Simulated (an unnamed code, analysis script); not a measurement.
## CrCuO2: moments against volume

How do the moments of CrCuO2 answer to compression and expansion?

Method: LDA with U = 3.5 eV on Cr d and U = 6 eV on Cu d, PAW set soft_2 (files made for PBE), in the unnamed code.

This is a report of a sequence of runs, with most program output left out.

In doubt: warnings of the run leave room for a lower electronic state (unnamed code, analysis script), so energies may not be the lowest and differences between runs may mislead.

### 1. Set-up

The structure is trigonal, space group R-3m (No. 166). Conventional cell: a = 2.973 Å, b = 2.973 Å, c = 17.100 Å, α = 90.00°, β = 90.00°, γ = 120.00°. Cr has 6 O at 1.99 Å nearest. Nearest to Cu lie 2 O at 1.85 Å. Nearest to O lie 1 Cu at 1.85 Å and 3 Cr at 1.99 Å. Farther neighbours and most contacts between anions are not listed.

The cell of this run holds 4 atoms, 2 of them with a starting moment; values «a cell» refer to the cell of the run in question.

### 2. Starting state

First a free collinear run, to see which state the typed moments lead to.

Contents of input.yaml:

```yaml
crystal:
  lattice:
    - [1.4867, 0.8583466452, 5.7]
    - [-1.4867, 0.8583466452, 5.7]
    - [0.0, -1.7166932904, 5.7]
  atoms:
    - { symbol: Cr, position: [0.5, 0.5, 0.5], spin: 3.0 }
    - { symbol: Cu, position: [0.0, 0.0, 0.0], spin: 1.0 }
    - { symbol: O, position: [0.10792, 0.10792, 0.10792] }
    - { symbol: O, position: [0.89208, 0.89208, 0.89208] }
magnetization:
  spin_polarized: true
kpoints:
  mp_grid: { grid: [6, 6, 6] }
hamiltonian:
  xc: lda
  hubbard:
    sites:
      - { species: Cr, l: d, u_eff: 3.5 }
      - { species: Cu, l: d, u_eff: 6.0 }
scf:
  occupations: { method: fermi_dirac, width: 0.02 }
  max_iter: 120
  convergence: { dr2_threshold: 1.0e-08 }
output:
  write_density: true
  write_potential: true
  elf: true
  volumetric_format: npy
```

Command:

```
$ dft run input.yaml --threads 2 --pin off --max-ram 5120MiB --backend cpu --events-out ev --progress --plain --runs-dir out
```

The job ended after 15 s (2 threads of Intel Xeon at 2.10GHz (Emerald Rapids), shared host; peak memory 0.42 GiB).

Spin moment in the atom's sphere by atom:

| atom | spin moment in the atom's sphere (μB) |
| --- | --- |
| Cr1 | 2.48 |
| Cu2 | 0.00 |
| O3 | -0.04 |
| O4 | -0.04 |

Tables count atoms from 1; parts of the log count from 0.

The run ends ferromagnetic, with a net moment of 3 μB a cell. With one Cr atom carrying the moment, parallel order of its images is forced by the cell, not found.

Spin density in the ac plane of the conventional cell at fractional y = 0.000, with atoms of Cr and Cu and O within 0.2 Å of it.

Ten even steps from '_' (-0.1 e/Å³) to '@' (3.1 e/Å³), each cell a mean:
```
____________________________
____________________________
____________________________
____________________________
____________________________
____________________________
____________________________
____________________________
____________________________
____________________________
..________________________..
@@##--..______________::==%%
##++::..______________..--++
____________________________
____________________________
____________________________
____________________________
____________________________
____________________________
____________________________
____________________________
____________________________
____________________________
____________________________
```
Columns run along a (3.0 Å), rows up along c (17.1 Å), edges of the conventional cell, whose origin can differ from the input's. Atoms in or near the plane, at fractional coordinates: Cr at (0.00, 0.50), Cu at (0.00, 0.00), O at (0.00, 0.11), O at (0.00, 0.89).

Valence density in the ac plane of the conventional cell at fractional y = 0.000, with atoms of Cr and Cu and O within 0.2 Å of it. It is the smooth field of the valence electrons, not physical close to the nuclei.

Ten steps, logarithmic in the rise over the least value, from '_' (0 e/Å³) to '@' (35 e/Å³), each cell a mean:
```
%%##++--..__________..--**%%
==--::..____________..::----
****++--....______..::--++**
----::................::::--
________....::::......______
__________..........________
____________________________
__________..........________
__________..........________
____________________________
::::......................::
%%##**--............::==**##
##**++--............::--++**
....____..............____..
____________________________
__________..........________
__________..........________
______________..____________
________......::....________
________....::::......______
====--::..............::--==
**++==--..________..::--++**
----::..____________....::--
@@@@**==..__________::==##@@
```
Columns run along a (3.0 Å), rows up along c (17.1 Å), edges of the conventional cell, whose origin can differ from the input's. Atoms in or near the plane, at fractional coordinates: Cr at (0.00, 0.50), Cu at (0.00, 0.00), O at (0.00, 0.11), O at (0.00, 0.89).

ELF in the ac plane of the conventional cell at fractional y = 0.000, with atoms of Cr and Cu and O within 0.2 Å of it. It is the smooth field of the valence electrons, not physical close to the nuclei.

Values, 24 rows by 14 columns, each cell a mean:
```
0.47 0.39 0.28 0.20 0.16 0.14 0.11 0.10 0.12 0.14 0.17 0.21 0.29 0.41
0.54 0.54 0.51 0.43 0.30 0.17 0.08 0.05 0.09 0.20 0.34 0.45 0.51 0.53
0.50 0.62 0.76 0.76 0.56 0.29 0.12 0.09 0.15 0.34 0.62 0.78 0.74 0.59
0.59 0.58 0.52 0.38 0.22 0.15 0.18 0.21 0.18 0.16 0.25 0.42 0.54 0.59
0.09 0.09 0.10 0.13 0.18 0.22 0.26 0.27 0.25 0.21 0.16 0.11 0.09 0.09
0.03 0.04 0.08 0.19 0.34 0.47 0.56 0.58 0.54 0.44 0.28 0.14 0.06 0.03
0.04 0.04 0.06 0.10 0.15 0.19 0.22 0.23 0.22 0.18 0.13 0.08 0.06 0.04
0.09 0.10 0.12 0.14 0.16 0.17 0.18 0.18 0.18 0.17 0.15 0.13 0.11 0.10
0.08 0.09 0.11 0.13 0.14 0.15 0.16 0.16 0.16 0.15 0.14 0.12 0.10 0.09
0.05 0.06 0.08 0.12 0.19 0.26 0.30 0.31 0.29 0.24 0.16 0.10 0.07 0.06
0.28 0.23 0.17 0.19 0.32 0.47 0.57 0.60 0.56 0.44 0.26 0.15 0.18 0.24
0.85 0.79 0.64 0.39 0.19 0.18 0.23 0.25 0.22 0.17 0.23 0.46 0.67 0.81
0.76 0.68 0.52 0.31 0.20 0.24 0.33 0.36 0.31 0.23 0.20 0.35 0.55 0.70
0.17 0.14 0.12 0.16 0.31 0.47 0.57 0.59 0.55 0.45 0.29 0.16 0.13 0.15
0.05 0.06 0.07 0.10 0.15 0.19 0.22 0.23 0.21 0.18 0.14 0.10 0.07 0.06
0.09 0.10 0.12 0.14 0.16 0.17 0.18 0.18 0.18 0.17 0.15 0.13 0.12 0.10
0.08 0.09 0.10 0.13 0.14 0.15 0.16 0.17 0.16 0.15 0.14 0.12 0.10 0.09
0.03 0.03 0.06 0.10 0.18 0.25 0.31 0.32 0.30 0.24 0.16 0.09 0.05 0.03
0.03 0.04 0.08 0.17 0.32 0.45 0.54 0.57 0.53 0.44 0.30 0.16 0.08 0.04
0.17 0.15 0.12 0.11 0.14 0.17 0.21 0.22 0.20 0.17 0.13 0.12 0.13 0.16
0.65 0.67 0.65 0.52 0.30 0.18 0.17 0.18 0.16 0.19 0.36 0.56 0.66 0.66
0.53 0.64 0.76 0.75 0.56 0.30 0.12 0.08 0.14 0.34 0.62 0.77 0.74 0.61
0.42 0.41 0.37 0.31 0.22 0.14 0.08 0.06 0.08 0.15 0.24 0.33 0.38 0.42
0.63 0.52 0.34 0.22 0.18 0.15 0.12 0.11 0.13 0.16 0.19 0.24 0.38 0.55
```
Columns run along a (3.0 Å), rows up along c (17.1 Å), edges of the conventional cell, whose origin can differ from the input's. Atoms in or near the plane, at fractional coordinates: Cr at (0.00, 0.50), Cu at (0.00, 0.00), O at (0.00, 0.11), O at (0.00, 0.89).

The cell's volume is scaled by the factor named; fractional positions stay, and energies count from the lowest run.

### 3. Factor 0.7, typed moments

Three starts at each size show whether high-spin, low-spin and non-magnetic states coexist. One mesh, built for the smallest cell, and one cutoff serve all sizes, so that energies can be subtracted.

input.yaml, the sections that differ from step 2:

```yaml
crystal:
  lattice:
    - [1.32004688, 0.76212942, 5.06105281]
    - [-1.32004688, 0.76212942, 5.06105281]
    - [0.0, -1.52425884, 5.06105281]
  atoms:
    - { symbol: Cr, position: [0.5, 0.5, 0.5], spin: 3.0 }
    - { symbol: Cu, position: [0.0, 0.0, 0.0], spin: 1.0 }
    - { symbol: O, position: [0.10792, 0.10792, 0.10792] }
    - { symbol: O, position: [0.89208, 0.89208, 0.89208] }
kpoints:
  mp_grid: { grid: [7, 7, 7] }
basis:
  ecutwfc: 420.0
output:
  stress: true
# magnetization, hamiltonian, scf: as in step 2
```

Command:

```
$ dft run input.yaml --threads 1 --pin off --max-ram 2560MiB --backend cpu --events-out ev --progress --plain --runs-dir out
```

The job ended after 20 s (1 thread; peak memory 0.43 GiB).

It ends ferromagnetic, with 2.13 μB on the largest site.

### 4. Factor 0.7, starting moments cut to 30 %

The density is converged from the given moments; the state reached depends on that start.

input.yaml, as its differences from that of step 3:

```diff
@@ -6,4 +6,4 @@
   atoms:
-    - { symbol: Cr, position: [0.5, 0.5, 0.5], spin: 3.0 }
-    - { symbol: Cu, position: [0.0, 0.0, 0.0], spin: 1.0 }
+    - { symbol: Cr, position: [0.5, 0.5, 0.5], spin: 0.9 }
+    - { symbol: Cu, position: [0.0, 0.0, 0.0], spin: 0.3 }
     - { symbol: O, position: [0.10792, 0.10792, 0.10792] }
```

The job ended after 19 s (1 thread; peak memory 0.42 GiB).

It ends ferromagnetic, with 2.13 μB on the largest site.

### 5. Factor 0.86, typed moments

A self-consistent run from these starting moments shows which magnetic state they lead to.

input.yaml, the sections that differ from step 4:

```yaml
crystal:
  lattice:
    - [1.41380493, 0.81626066, 5.42052069]
    - [-1.41380493, 0.81626066, 5.42052069]
    - [0.0, -1.63252131, 5.42052069]
  atoms:
    - { symbol: Cr, position: [0.5, 0.5, 0.5], spin: 3.0 }
    - { symbol: Cu, position: [0.0, 0.0, 0.0], spin: 1.0 }
    - { symbol: O, position: [0.10792, 0.10792, 0.10792] }
    - { symbol: O, position: [0.89208, 0.89208, 0.89208] }
# magnetization, kpoints, hamiltonian, scf, basis, output: as in step 4
```

It took 21 s on 1 thread; peak memory 0.45 GiB.

It ends ferromagnetic, with 2.33 μB on the largest site.

Between step 3 and this run (scale 0.86) the value for the largest spin moment in the atom's sphere moves from 2.13 μB to 2.33 μB (+9 %).

### 6. Factor 1, typed moments

input.yaml, as its differences from that of step 5:

```diff
@@ -2,5 +2,5 @@
   lattice:
-    - [1.41380493, 0.81626066, 5.42052069]
-    - [-1.41380493, 0.81626066, 5.42052069]
-    - [0.0, -1.63252131, 5.42052069]
+    - [1.4867, 0.85834665, 5.7]
+    - [-1.4867, 0.85834665, 5.7]
+    - [0.0, -1.71669329, 5.7]
   atoms:
```

Run time: 23 s. Hardware: 1 thread; peak memory 0.47 GiB.

It ends ferromagnetic, with 2.48 μB on the largest site.

Between step 3 and this run (scale 1) the value for the largest spin moment in the atom's sphere moves from 2.13 μB to 2.48 μB (+16 %).

### 7. Factor 1.15, typed moments

input.yaml, as its differences from that of step 6:

```diff
@@ -2,5 +2,5 @@
   lattice:
-    - [1.4867, 0.85834665, 5.7]
-    - [-1.4867, 0.85834665, 5.7]
-    - [0.0, -1.71669329, 5.7]
+    - [1.55760006, 0.89928081, 5.97183045]
+    - [-1.55760006, 0.89928081, 5.97183045]
+    - [0.0, -1.79856163, 5.97183045]
   atoms:
```

Wall time 22 s (1 thread); peak memory 0.48 GiB.

It ends ferromagnetic, with 2.63 μB on the largest site.

For the largest spin moment in the atom's sphere, step 3 gave 2.13 μB; this run, with scale 1.15, gives 2.63 μB (+23 %).

### 8. Factor 1.25, no spin

input.yaml, the sections that differ from step 7:

```yaml
crystal:
  lattice:
    - [1.60149903, 0.92462589, 6.14013887]
    - [-1.60149903, 0.92462589, 6.14013887]
    - [0.0, -1.84925179, 6.14013887]
  atoms:
    - { symbol: Cr, position: [0.5, 0.5, 0.5] }
    - { symbol: Cu, position: [0.0, 0.0, 0.0] }
    - { symbol: O, position: [0.10792, 0.10792, 0.10792] }
    - { symbol: O, position: [0.89208, 0.89208, 0.89208] }
# kpoints, hamiltonian, scf, basis, output: as in step 7
# magnetization: removed
```

Run time: 13 s. Hardware: 1 thread; peak memory 0.43 GiB.

This is the reference without moments at this size.

18 more runs differ from these in the same keys alone and are tabled below.

### 9. Side runs that gave no result

| changed | outcome |
| --- | --- |
| scf.convergence.dr2_threshold | refused or stopped by the program |

### 10. The curves

| factor | E typed (meV/atom) | E small | E no spin | largest moment, typed (μB) | small | state, typed | state, small |
| --- | --- | --- | --- | --- | --- | --- | --- |
| 0.7 | 918.2 | 918.2 | 1375.5 | 2.13 | 2.13 | ferromagnetic | ferromagnetic |
| 0.78 | 373.2 | 373.2 | 935.6 | 2.24 | 2.24 | ferromagnetic | ferromagnetic |
| 0.86 | 102.1 | 102.1 | 737.4 | 2.33 | 2.33 | ferromagnetic | ferromagnetic |
| 0.93 | 7.5 | 7.5 | 683.5 | 2.41 | 2.41 | ferromagnetic | ferromagnetic |
| 1 | 0.0 | 0.0 | 708.0 | 2.48 | 2.48 | ferromagnetic | ferromagnetic |
| 1.07 | 50.9 | 50.9 | 836.2 | 2.55 | 2.55 | ferromagnetic | ferromagnetic |
| 1.15 | 156.0 | 156.0 | 971.2 | 2.63 | 2.63 | ferromagnetic | ferromagnetic |
| 1.25 | 330.1 | 330.1 | 1173.4 | 2.72 | 2.72 | ferromagnetic | ferromagnetic |

### 11. What came out

| Property | Result |
| --- | --- |
| lowest run | factor 1, typed moments |
| largest moment, typed start | 2.13 μB at 0.7 to 2.72 μB at 1.25 |
| gain by magnetism | 457.3 to 843.2 meV/atom |

In words: From a factor of 0.7 to 1.25 the largest moment goes from 2.1 to 2.72 μB. Site moments are taken in spheres that grow with the cell, while the cell's net moment stays at 3 μB. Both magnetic starts, which share one pattern of signs, end on one state at every size; other orders were not tried. Without spin the lowest energy lies at 0.93, under the magnetic state's 1: moments expand the cell. The cell's shape and the atoms were not relaxed. The 24 scaled-cell runs took 8.7 min of wall time, added up. Under a U each run can settle in its own orbital filling.

[Logs and program files are shortened in this print: banners, set-up blocks, solver, clock and traceback lines can be left out without a mark of their own.]

[Logs are printed without paths, hosts, clocks, repeated set-up lines and the standing remarks that a program may print on its own settings, such as how far it seeks lower states.]

[Hosts, paths, dates, database ids (printed as entryN), source tags and the programs' standing remarks are cut or masked in the printed files.]

[Where the input sets lower_state_search to off, the program did not look for lower states, so one may exist.]
